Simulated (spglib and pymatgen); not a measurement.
Simulated powder pattern, Cu Kα, λ = 1.54184 Å (kinematic, ideal powder, no thermal factors, no anomalous dispersion; the 14 strongest lines at most, above 1 %, up to 2θ = 90°):

```json
[
 {"2θ (°)": "31.11", "I/Imax (%)": "15"},
 {"2θ (°)": "37.76", "I/Imax (%)": "35"},
 {"2θ (°)": "42.23", "I/Imax (%)": "45"},
 {"2θ (°)": "43.88", "I/Imax (%)": "66"},
 {"2θ (°)": "44.23", "I/Imax (%)": "100"},
 {"2θ (°)": "45.25", "I/Imax (%)": "36"},
 {"2θ (°)": "47.89", "I/Imax (%)": "12"},
 {"2θ (°)": "49.70", "I/Imax (%)": "56"},
 {"2θ (°)": "50.64", "I/Imax (%)": "12"},
 {"2θ (°)": "64.86", "I/Imax (%)": "14"},
 {"2θ (°)": "66.96", "I/Imax (%)": "10"},
 {"2θ (°)": "72.68", "I/Imax (%)": "13"},
 {"2θ (°)": "80.66", "I/Imax (%)": "19"},
 {"2θ (°)": "82.84", "I/Imax (%)": "19"}
]
```

Problem. To which candidate does the pattern belong?
A) FeNi3, I4/mmm (No. 139), a = b = 3.5340 Å, c = 7.0792 Å, α = β = γ = 90.00°
B) YMg2, R-3m, hexagonal axes (No. 166), a = b = 6.0433 Å, c = 14.7749 Å, α = β = 90.00°, γ = 120.00°
C) Y2Ni17, P6₃/mmc (No. 194), a = b = 8.2524 Å, c = 8.0161 Å, α = β = 90.00°, γ = 120.00°
D) Y2Ni7, P6₃/mmc (No. 194), a = b = 4.9253 Å, c = 24.1092 Å, α = β = 90.00°, γ = 120.00°

Solution. C, Y2Ni17, P6₃/mmc (No. 194), a = b = 8.2524 Å, c = 8.0161 Å, α = β = 90.00°, γ = 120.00°

Other candidates: YMg2, DFT-relaxed, Materials Project mp-1094418; Y2Ni7, DFT-relaxed, Materials Project mp-1201276; FeNi3, DFT-relaxed, Materials Project mp-1007855.

Structure: Materials Project mp-1196175, relaxed with DFT. By spglib and pymatgen, symprec 0.01 Å.
